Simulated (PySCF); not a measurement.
Gas-phase reaction: 2 SnHCl = SnCl₂ + SnH₂

Method: PySCF energies plus ideal-gas RRHO corrections (1 bar). † marks an energy on the PBE0/def2-TZVP geometry and frequencies. CCSD(T) freezes the core. All species are closed-shell singlets. B3LYP is the form with VWN-RPA correlation. Sn: scalar-relativistic def2 core potential, no spin-orbit coupling. SnHCl, SnH₂: computed as isolated molecules; such fragments, hydroxides, amides, oligomers or adducts are transient or little studied in the gas. CCSD(T) isn't extrapolated to the basis-set limit; its ΔH°(298 K) is -15.1 kJ in def2-SVP and -14.0 kJ in def2-TZVPP. The harmonic model lacks anharmonicity and excited electronic states, which grow with temperature; levels with a mode under 35 cm⁻¹ are left out. Soft modes under 120 cm⁻¹ make the harmonic entropy rough for SnCl₂.

| level | ΔE electronic, kJ | ΔH°(298 K), kJ | ΔS°(298 K), J/K | ΔG°(1000 K), kJ |
|---|---|---|---|---|
| B3LYP/def2-TZVP† | -12 | -12 | -12 | 0 |
| CCSD(T)/def2-SVP† | -15 | -15 | -12 | -3 |
| HF/def2-TZVP† | -8 | -9 | -12 | 3 |
| M06-2X/def2-TZVP† | -9 | -10 | -12 | 2 |
| PBE0/def2-QZVP† | -12 | -13 | -12 | -1 |
| r2SCAN/def2-TZVP† | -14 | -14 | -12 | -2 |
ΔH° is lowest at CCSD(T)/def2-SVP† and highest at HF/def2-TZVP†. No reference value is set beside these.
